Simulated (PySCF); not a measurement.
Gas-phase reaction: 3 WO₂Cl₂ + 6 Cl ⇌ 3 WOCl₄ + O₃

Method: PySCF energies plus ideal-gas RRHO corrections (1 bar). † marks an energy on the PBE0/def2-TZVP geometry and frequencies; other levels use their own. MP2 freezes the core. Open shells (unrestricted): Cl (multiplicity 2, electronic degeneracy 6); the rest are closed-shell singlets. Spin-orbit splitting is ignored; it lowers the true energy and changes the entropy of Cl. B3LYP is the form with VWN-RPA correlation. W: scalar-relativistic def2 core potential, no spin-orbit coupling. MP2 isn't extrapolated to the basis-set limit; its ΔH°(298 K) is -327.0 kJ in def2-SVP and -497.7 kJ in def2-TZVPP. The harmonic model lacks anharmonicity and excited electronic states, which grow with temperature; levels with a mode under 35 cm⁻¹ are left out. Strong static correlation: O₃. Soft modes under 120 cm⁻¹ make the harmonic entropy rough for WO₂Cl₂, WOCl₄.

ΔH° and ΔS° at 298 K: B3LYP/def2-TZVP† -410 kJ, -637 J/K; MP2/def2-TZVPP† -498 kJ, -637 J/K; PBE/def2-TZVP† -639 kJ, -637 J/K; PBE0/def2-QZVP† -523 kJ, -637 J/K; PBE0/def2-TZVP -526 kJ, -637 J/K; ωB97M-V/def2-TZVP† -512 kJ, -637 J/K.

Q: With the heat capacities included, give log10 K (1 bar) at 600, 800, 1400, 1800, 2500 K from B3LYP/def2-TZVP†, MP2/def2-TZVPP†, PBE/def2-TZVP†, PBE0/def2-QZVP†, PBE0/def2-TZVP, ωB97M-V/def2-TZVP†.

A: 
```json
[
 {"T (K)": "600", "B3LYP/def2-TZVP†": "2.4", "MP2/def2-TZVPP†": "10.1", "PBE/def2-TZVP†": "22.3", "PBE0/def2-QZVP†": "12.3", "PBE0/def2-TZVP": "12.5", "ωB97M-V/def2-TZVP†": "11.3"},
 {"T (K)": "800", "B3LYP/def2-TZVP†": "-6.5", "MP2/def2-TZVPP†": "-0.8", "PBE/def2-TZVP†": "8.4", "PBE0/def2-QZVP†": "0.9", "PBE0/def2-TZVP": "1.1", "ωB97M-V/def2-TZVP†": "0.2"},
 {"T (K)": "1400", "B3LYP/def2-TZVP†": "-17.9", "MP2/def2-TZVPP†": "-14.6", "PBE/def2-TZVP†": "-9.3", "PBE0/def2-QZVP†": "-13.6", "PBE0/def2-TZVP": "-13.5", "ωB97M-V/def2-TZVP†": "-14.1"},
 {"T (K)": "1800", "B3LYP/def2-TZVP†": "-21.2", "MP2/def2-TZVPP†": "-18.7", "PBE/def2-TZVP†": "-14.6", "PBE0/def2-QZVP†": "-17.9", "PBE0/def2-TZVP": "-17.8", "ωB97M-V/def2-TZVP†": "-18.2"},
 {"T (K)": "2500", "B3LYP/def2-TZVP†": "-24.5", "MP2/def2-TZVPP†": "-22.6", "PBE/def2-TZVP†": "-19.7", "PBE0/def2-QZVP†": "-22.1", "PBE0/def2-TZVP": "-22.0", "ωB97M-V/def2-TZVP†": "-22.3"}
]
```
